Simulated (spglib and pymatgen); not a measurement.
**YbC$_{6}$: a form to analyse**

```
CELL_PARAMETERS angstrom
      4.34217     0.00000     0.00000
     -2.17109     3.76043     0.00000
      0.00000     0.00000     8.76562
ATOMIC_POSITIONS crystal
  Yb 0.66667 0.33333 0.75000
  Yb 0.33333 0.66667 0.25000
  C  0.33336 0.00000 0.00000
  C  0.66664 0.00000 0.00000
  C  0.33336 0.33336 0.50000
  C  0.66664 0.66664 0.50000
  C  0.00000 0.33336 0.00000
  C  0.00000 0.66664 0.00000
  C  0.66664 0.00000 0.50000
  C  0.33336 0.00000 0.50000
  C  0.66664 0.66664 0.00000
  C  0.33336 0.33336 0.00000
  C  0.00000 0.66664 0.50000
  C  0.00000 0.33336 0.50000
```

Task: Write the same structure as an XYZ file.

Result: 
```xyz
14
Lattice="4.3422 0.0000 0.0000 -2.1711 3.7604 0.0000 0.0000 0.0000 8.7656" Properties=species:S:1:pos:R:3 pbc="T T T"
Yb     2.1711     1.2535     6.5742
Yb     0.0000     2.5070     2.1914
C      1.4475     0.0000     0.0000
C      2.8947     0.0000     0.0000
C      0.7237     1.2536     4.3828
C      1.4473     2.5069     4.3828
C     -0.7237     1.2536     0.0000
C     -1.4473     2.5069     0.0000
C      2.8947     0.0000     4.3828
C      1.4475     0.0000     4.3828
C      1.4473     2.5069     0.0000
C      0.7237     1.2536     0.0000
C     -1.4473     2.5069     4.3828
C     -0.7237     1.2536     4.3828
```

The structure is the DFT-relaxed one (GGA, GGA+U or r2SCAN) of Materials Project entry mp-1103975. Analysis: spglib and pymatgen, 0.01 Å.
